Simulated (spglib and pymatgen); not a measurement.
A powder of Rb₃TeH₆(ClO₂)₃ is trigonal.

Simulated powder pattern, Cu Kα, λ = 1.54184 Å (kinematic, ideal powder, no thermal factors, no anomalous dispersion; the 18 strongest lines at most, above 1 %, up to 2θ = 90°):

```csv
2θ (°),I/Imax (%)
11.95,26
18.02,65
20.77,17
24.03,60
24.82,100
26.41,45
27.84,41
30.20,57
31.53,26
32.58,16
36.50,27
40.03,28
41.04,13
42.75,16
44.18,34
44.69,15
49.64,18
65.48,15
```

**Question.** Assign Miller indices and find the cell.

**Answer.** Centring R, a = 14.8136 Å, b = 14.8136 Å, c = 10.6632 Å, α = 90.00°, β = 90.00°, γ = 120.00°. Lines: 11.95° (1 1 -2 0), 18.02° (0 1 -1 2), 20.77° (3 0 -3 0), 24.03° (2 2 -4 0), 24.82° (1 2 -3 2), 26.41° (1 3 -4 1), 27.84° (1 1 -2 3), 30.20° (3 1 -4 2), 31.53° (3 2 -5 1), 32.58° (0 4 -4 2), 36.50° (0 2 -2 4), 40.03° (5 1 -6 1), 41.04° (1 4 -5 3)+(4 1 -5 3), 42.75° (1 5 -6 2), 44.18° (4 0 -4 4), 44.69° (3 3 -6 3), 49.64° (6 1 -7 2), 65.48° (9 0 -9 0). The structure behind the pattern has space group R-3c, hexagonal axes (No. 167); the lines alone need not fix it.

Structure: Materials Project mp-1197714, relaxed with DFT. By spglib and pymatgen, symprec 0.01 Å.
